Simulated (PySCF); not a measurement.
Gas-phase reaction: 2 BH + 2 C2H6 + C2H4 ⇌ 2 B(CH3)3

Method: PySCF energies plus ideal-gas RRHO corrections (1 bar). † marks an energy on the PBE0/def2-TZVP geometry and frequencies; other levels use their own. All species are closed-shell singlets.

PBE0/def2-TZVP gives ΔH°(298 K) = -1080 kJ.

Q: What do HF/def2-TZVP†, PBE/def2-TZVP†, LDA/def2-TZVP† give?

A: HF/def2-TZVP†: -894 kJ; PBE/def2-TZVP†: -1070 kJ; LDA/def2-TZVP†: -1220 kJ. For scale, ΔH°(298 K) is -1080 kJ at this level, -1035 kJ at ωB97M-V/def2-TZVP†, and runs from -1220 to -894 kJ over the 18 levels computed († marks an energy on the PBE0/def2-TZVP geometry).
